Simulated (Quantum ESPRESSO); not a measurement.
pw.x input (Quantum ESPRESSO 7.5; PBE, PseudoDojo standard norm-conserving files, scalar-relativistic):

```
&CONTROL
  calculation = 'scf'
  pseudo_dir = './pseudo'
  outdir = './out'
  tprnfor = .true.
  tstress = .true.
/
&SYSTEM
  ibrav = 0
  nat = 4
  ntyp = 4
  ecutwfc = 80.0
  ecutrho = 320.0
  occupations = 'smearing'
  smearing = 'fd'
  degauss = 0.002
  nbnd = 23
/
&ELECTRONS
  conv_thr = 4e-10
/
ATOMIC_SPECIES
H 1.0080 H.upf
Ga 69.7230 Ga.upf
Sr 87.6200 Sr.upf
Sn 118.7100 Sn.upf
CELL_PARAMETERS angstrom
  4.428487553954   0.000000000000   0.000000000000
 -2.214243776977   3.835182722067   0.000000000000
  0.000000000000   0.000000000000   5.001228299000
ATOMIC_POSITIONS crystal
H   0.666666667000   0.333333333000   0.943352292000
Ga   0.666666667000   0.333333333000   0.597413953400
Sr   0.000000000333   0.000000000000   0.998830109300
Sn   0.333333333667   0.666666666333   0.449703645300
K_POINTS automatic
9 9 6 0 0 0
```

End of the output:

```

[...]
     the Fermi energy is     9.6874 ev
!    total energy              =    -380.38373335 Ry
     estimated scf accuracy    <          3.3E-10 Ry
     smearing contrib. (-TS)   =      -0.00000009 Ry
     internal energy E=F+TS    =    -380.38373326 Ry
     The total energy is F=E-TS. E is the sum of the following terms:
     one-electron contribution =    -156.16893827 Ry
     hartree contribution      =     102.71184178 Ry
     xc contribution           =    -103.58536174 Ry
     ewald contribution        =    -223.34127502 Ry
     convergence has been achieved in   9 iterations
     Forces acting on atoms (cartesian axes, Ry/au):
     atom    1 type  1   force =     0.00000000    0.00000000    0.00148363
     atom    2 type  2   force =     0.00000000    0.00000000    0.00033671
     atom    3 type  3   force =     0.00000000    0.00000000    0.00063966
     atom    4 type  4   force =    -0.00000000   -0.00000000   -0.00246000
     Total force =     0.002962     Total SCF correction =     0.000109
     Computing stress (Cartesian axis) and pressure
          total   stress  (Ry/bohr**3)                   (kbar)     P=       25.90
   0.00017738  -0.00000000   0.00000000           26.09       -0.00        0.00
  -0.00000000   0.00017738  -0.00000000           -0.00       26.09       -0.00
   0.00000000   0.00000000   0.00017343            0.00        0.00       25.51
```
In a gapped system the printed Fermi energy is only some level inside the gap.

Spin-orbit coupling is not included.

Geometry relaxed with PBEsol.
